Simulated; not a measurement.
Unnamed-code run on NiOs₂ (Fd-3m, 6 atoms in the cell): self-consistent single point

Method: PBE, harder PAW files (source: dft) (plane waves; the unnamed code).

Input:

Input for the unnamed code:
```yaml
# NiOs2
crystal:
  lattice:
    - [0.000000, 3.738992, 3.738992]
    - [3.738992, 0.000000, 3.738992]
    - [3.738992, 3.738992, 0.000000]
  atoms:
    - { symbol: Os, position: [0.125000, 0.125000, 0.125000] }
    - { symbol: Os, position: [0.625000, 0.125000, 0.125000] }
    - { symbol: Os, position: [0.125000, 0.625000, 0.125000] }
    - { symbol: Os, position: [0.125000, 0.125000, 0.625000] }
    - { symbol: Ni, position: [0.750000, 0.750000, 0.750000], spin: 2.0 }
    - { symbol: Ni, position: [0.500000, 0.500000, 0.500000], spin: 2.0 }
basis:
  ecutwfc: 920.0
kpoints:
  mp_grid: { grid: [5, 5, 5] }
hamiltonian:
  xc: pbe
  pseudopotentials: { kind: paw, source: dft }
magnetization:
  spin_polarized: true
scf:
  occupations: { method: cold, width: 0.136 }
output:
  forces: true
  eigenvalues: true
  stress: true
```

Output (repeated stretches shortened):

```
WARN dft: RAYON_NUM_THREADS=1 ignored (pool sized by the plan → 1); use --threads N
Pseudopotentials: kind: paw
Pseudopotential: Os, paw, valence charge 16
Pseudopotential: Ni, paw, valence charge 18
Crystal: 6 atoms, lattice volume = 104.543 Å³
Basis set: ecut = 920 eV, 6615 PW (Γ), exchange–correlation on 108×108×108 points (8 copies of the dense FFT grid, shifted against one another)
Bands: 63, of which v1, the nominal top of the filled ones, is band 50 counted from 1 (49 counted from 0)
Symmetry: 48 space group operations
Space group: Fd-3m (ITA 227), of the structure as read, at distance tolerance 4.7e-5 Å
Magnetic group: BNS 227.128 (UNI 1630), of the structure as read, at distance tolerance 4.7e-5 Å
k-points: 10 of 125
Initial density: superposition of atomic densities (chi_scale 0.1, normalization cell)
Starting moments: Σ|m| = 4 μB on 2 of 6 sites
Initial wavefunctions: pseudopotential atomic-orbital guess
Eigensolver: davidson
Functional: x = pbe(κ = 0.804, μ = 0.2195149727645171), c = pbe(β = 0.06672455060314922)
SCF iter   1: F=—  HF=-57548.337187 eV  |F-HF|=—  |Δ(HF+E_count)|=         —  Δρ=9.33e-2 (↑4.50e-2 ↓9.33e-2)  dr2=4.66e0  dr2_m=3.95e0  M=1.661 μB ∫|m|=1.773 μB  β_m=0.30  ethr=3.10e-3  ⟨swp⟩=6.0  Hψ=4289  notcnv=0
Mixer restart at iter 1: flushing history
all-band conjugate gradients solve this SCF's bands
preconditioner: auto → Kerker (q_TF=auto, 2.708 Å⁻¹)
spin=Collinear: Kerker preconditioning applied to the charge; magnetization (m = ρ↑ − ρ↓) channel mixes plain (no charge-response kernel on spin).
SCF iter   2: F=—  HF=-57548.809448 eV  |F-HF|=—  |Δ(HF+E_count)|=   4.72e-1  Δρ=4.95e-2 (↑4.06e-2 ↓4.95e-2)  dr2=8.38e-1  dr2_m=1.71e0  M=1.857 μB ∫|m|=2.001 μB  β_m=0.48  ethr=3.10e-3  ⟨swp⟩=2.0  Hψ=1910  notcnv=0  defer=64
   [... lines left out ...]
SCF iter  18: F=—  HF=-57548.629275 eV  |F-HF|=—  |Δ(HF+E_count)|=   3.00e-6  S|Δr|=    0.00e0  Δρ=1.57e-4 (↑4.29e-5 ↓1.57e-4)  dr2=4.37e-5  dr2_m=4.28e-6  M=3.171 μB ∫|m|=3.364 μB  β_m=0.95  ethr=2.34e-8  ⟨swp⟩=2.1  Hψ=1511  notcnv=0  defer=63
SCF iter  19: F=—  HF=-57548.629274 eV  |F-HF|=—  |Δ(HF+E_count)|=   1.41e-6  S|Δr|=    0.00e0  Δρ=2.72e-5 (↑6.18e-6 ↓2.72e-5)  dr2=1.43e-6  dr2_m=1.35e-7  M=3.170 μB ∫|m|=3.364 μB  β_m=0.97  ethr=2.34e-8  ⟨swp⟩=1.2  Hψ=1203  notcnv=0  defer=63
SCF iter  20: F=—  HF=-57548.629274 eV  |F-HF|=—  |Δ(HF+E_count)|=   2.87e-8  S|Δr|=    0.00e0  Δρ=1.11e-5 (↑3.63e-6 ↓1.11e-5)  dr2=2.22e-7  dr2_m=1.57e-8  M=3.170 μB ∫|m|=3.364 μB  β_m=0.82  ethr=1.43e-9  ⟨swp⟩=1.0  Hψ=1215  notcnv=0  defer=63
SCF iter  21: F=-57548.629274 eV  HF=-57548.629274 eV  |F-HF|=1.51e-8  |Δ(HF+E_count)|=   9.11e-9  S|Δr|=    0.00e0  Δρ=2.15e-6 (↑1.83e-6 ↓2.15e-6)  dr2=1.42e-8  dr2_m=4.59e-10  M=3.170 μB ∫|m|=3.363 μB  ethr=1.00e-10  ⟨swp⟩=10.0  Hψ=4292  notcnv=0
SCF 1 converged in 21 iterations: F = -57548.629274 eV  dr2 = 1.42e-8
Stability not checked (fill_not_monotonic)
SCF converged after 21 iterations
Magnetization: 3.1696 μB (51.5848 up, 48.4152 down)
Absolute magnetization: 3.3633 μB (∫|ρ↑−ρ↓|, with the PAW one-centre terms)
Spin contamination: 0.0656 ħ² per cell (⟨S²⟩ above its minimum at these occupations)
Per-site moments (μB) at R_I (Å): [(0.39800986975152197, 1.0905949716759287), (0.3980098697515219, 1.0905949716759287), (0.39800986975152275, 1.0905949716759287), (0.39800986975152175, 1.0905949716759287), (0.7355382183844184, 1.2788359606832407), [...]
Free energy (F): -57548.629274 eV
Harris-Foulkes:  -57548.629274 eV  (|F-HF|=1.51e-8)
Internal energy: -57548.620757 eV  (E = F + TS)
E sigma→0 (E₀):  -57548.626435 eV
Entropy (-TS):   -0.008517 eV (-1.420 meV/atom)
Fermi energy:    17.041912 eV
--- Per-component energies (eV) ---
  E_band       = -1391.466612
  E_kinetic    = 4117.124655
  E_local      = -13110.579362  (includes V_loc(G=0)·N_el)
  E_nonlocal   = 402.791541
  E_hartree    = 4665.312426
  E_xc         = -1988.862468
  E_vxc        = -1698.492995  (∫ρ·V_xc dr)
  E_paw        = -38330.845100  (= ΣΔE_a)
  E_vpaw       = -432.925079  (= ΣTr[D̂ρ^β])
  E_aug_tail   = 0.000013  (compensation charges beyond the density's cutoff)
  E_ewald      = -13303.562462
  E_smearing   = -0.008517  (= −TS)
  E_closure    = -0.000000  (closes the sum)
  Σ components = -57548.629274   (vs F -57548.629274, Δ=0.00e0)
--- Forces (eV/Å), atoms counted from 1 ---
  atom   1  Os     0.00000000    -0.00000000     0.00000000
   [... zero for the other atoms too ...]
  max |Σ_I F_I| component: 3.24e-17 eV/Å
--- Stress (GPa, compression-positive) ---
      -23.421959      -0.000000      -0.000000
       -0.000000     -23.421959      -0.000000
        0.000000      -0.000000     -23.421959
  P = ⅓ Tr σ = -23.4220 GPa (-234.220 kbar)
  The stress holds the Pulay correction. Without it, at fixed plane waves, as pw.x and ABINIT print it: P = -23.4283 GPa
--- Band table (eV; the first three rows and the last of 20) ---
  k-point 0 ↑: bands = ["-86.1665", "-86.1662", "-69.5489", "-69.4594", "-69.4594", "-69.4594", "-46.5602", "-46.5602", "-46.5602", "-46.5578", "-46.5578", "-46.5578", "-29.7033", "-29.1215", "-29.1215", "-29.1215", "-28.9372", "-28.9372", [...]
  k-point 1 ↑: bands = ["-86.1665", "-86.1662", "-69.5427", "-69.4657", "-69.4594", "-69.4594", "-46.5602", "-46.5602", "-46.5601", "-46.5579", "-46.5578", "-46.5578", "-29.6401", "-29.1050", "-29.0941", "-29.0941", "-28.9201", "-28.9201", [...]
  k-point 2 ↑: bands = ["-86.1664", "-86.1662", "-69.5296", "-69.4789", "-69.4594", "-69.4594", "-46.5603", "-46.5603", "-46.5599", "-46.5580", "-46.5577", "-46.5577", "-29.5228", "-29.0540", "-29.0540", "-29.0286", "-28.8452", "-28.8452", [...]
  k-point 9 ↓: bands = ["-85.2583", "-85.2582", "-69.2934", "-69.2709", "-69.2371", "-69.2371", "-45.6755", "-45.6755", "-45.6743", "-45.6736", "-45.6724", "-45.6723", "-29.2119", "-28.9970", "-28.6991", "-28.6971", "-28.5546", "-28.5359", [...]
```

The run converged in 21 iterations.

The starting cell was generated: these elements placed on a structure prototype, without a prior relaxation; it need not be a known phase or ordering of this composition. Spin-orbit coupling is off. The magnetic order is the one reached from the typed start; others were not searched systematically. With a pressure of about -23 GPa the cell is away from its equilibrium volume at this level. The unnamed code's pressure includes its estimate of the finite-basis (Pulay) stress.

Cost on one core of a shared machine: roughly 40 s.
